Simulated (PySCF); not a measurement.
Gas-phase reaction: 3 SiHCl + SiCl4 + HCl ⇌ 4 SiHCl2

Energies from PySCF, thermal terms from the rigid-rotor harmonic-oscillator model, ideal gas at 1 bar. † marks an energy on the PBE0/def2-TZVP geometry and frequencies; other levels use their own. MP2 and CCSD(T) freeze the core. Open shells (unrestricted): SiHCl2 (multiplicity 2); the rest are closed-shell singlets. SiHCl, SiHCl2: computed as isolated molecules; such fragments, hydroxides, amides, oligomers or adducts are transient or little studied in the gas. MP2 isn't extrapolated to the basis-set limit; its ΔH°(298 K) is -39.8 kJ in def2-SVP and -48.5 kJ in def2-TZVPP. CCSD(T) isn't extrapolated to the basis-set limit; its ΔH°(298 K) is 8.9 kJ in def2-SVP and -7.7 kJ in def2-TZVPP. The harmonic model lacks anharmonicity and excited electronic states, which grow with temperature; levels with a mode under 35 cm⁻¹ are left out.

```json
[
 {"level": "CCSD(T)/def2-TZVPP†", "ΔE electronic, kJ": "-19", "ΔH°(298 K), kJ": "-8", "ΔS°(298 K), J/K": "-86", "ΔG°(2500 K), kJ": "196"},
 {"level": "HF/def2-TZVP†", "ΔE electronic, kJ": "-173", "ΔH°(298 K), kJ": "-162", "ΔS°(298 K), J/K": "-86", "ΔG°(2500 K), kJ": "42"},
 {"level": "MP2/def2-SVP†", "ΔE electronic, kJ": "-51", "ΔH°(298 K), kJ": "-40", "ΔS°(298 K), J/K": "-86", "ΔG°(2500 K), kJ": "164"},
 {"level": "PBE0/def2-TZVP", "ΔE electronic, kJ": "-99", "ΔH°(298 K), kJ": "-88", "ΔS°(298 K), J/K": "-86", "ΔG°(2500 K), kJ": "116"},
 {"level": "r2SCAN/def2-TZVP†", "ΔE electronic, kJ": "-145", "ΔH°(298 K), kJ": "-134", "ΔS°(298 K), J/K": "-86", "ΔG°(2500 K), kJ": "70"}
]
```
ΔH° is lowest at HF/def2-TZVP† and highest at CCSD(T)/def2-TZVPP†. No reference value is set beside these.
